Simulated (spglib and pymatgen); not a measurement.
The cell below is in an arbitrary setting: basis, origin, orientation and order of atoms are not standard.

```cif
data_H4Cl2Ho2O4
_chemical_formula_sum 'Cl2 H4 Ho2 O4'
_space_group_name_H-M_alt 'P 1'
_space_group_IT_number 1
_cell_length_a 10.92218
_cell_length_b 6.63809
_cell_length_c 7.56036
_cell_angle_alpha 28.596
_cell_angle_beta 146.820
_cell_angle_gamma 140.590
loop_
_space_group_symop_operation_xyz
  'x, y, z'
loop_
_atom_site_label
_atom_site_type_symbol
_atom_site_fract_x
_atom_site_fract_y
_atom_site_fract_z
_atom_site_occupancy
Cl1 Cl 0.21661 0.83975 0.24169 1
Cl2 Cl 0.68143 0.19943 0.20651 1
H1 H 0.10452 0.07502 0.62960 1
H2 H 0.57508 0.53920 0.10016 1
H3 H 0.79352 0.96416 0.81860 1
H4 H 0.32296 0.49998 0.34804 1
Ho1 Ho 0.73623 0.38414 0.76131 1
Ho2 Ho 0.16181 0.65504 0.68689 1
O1 O 0.55347 0.67930 0.07855 1
O2 O 0.00166 0.93165 0.52674 1
O3 O 0.34457 0.35988 0.36965 1
O4 O 0.89638 0.10753 0.92146 1
```

Task: Find the space group, the conventional cell and the occupied Wyckoff positions.

Result: Monoclinic, point group 2/m, Pearson symbol mP12; the primitive cell holds 12 atoms. Sites, in one of the equivalent choices of origin:

Space group P2₁/m (No. 11); a = 6.1830 Å, b = 3.6187 Å, c = 6.6381 Å, α = γ = 90.00°, β = 106.93°

| atom | site | symmetry | x | y | z |
|---|---|---|---|---|---|
| Ho | 2e | m | 0.2872 | 0.7500 | 0.1146 |
| H | 2e | m | 0.1261 | 0.2500 | 0.7696 |
| H | 2e | m | 0.6555 | 0.2500 | 0.3054 |
| Cl | 2e | m | 0.2324 | 0.2500 | 0.4298 |
| O | 2e | m | 0.1045 | 0.2500 | 0.9097 |
| O | 2e | m | 0.5526 | 0.2500 | 0.1621 |

Structure: Materials Project mp-976713, relaxed with DFT. Worked out with spglib and pymatgen to 0.01 Å.
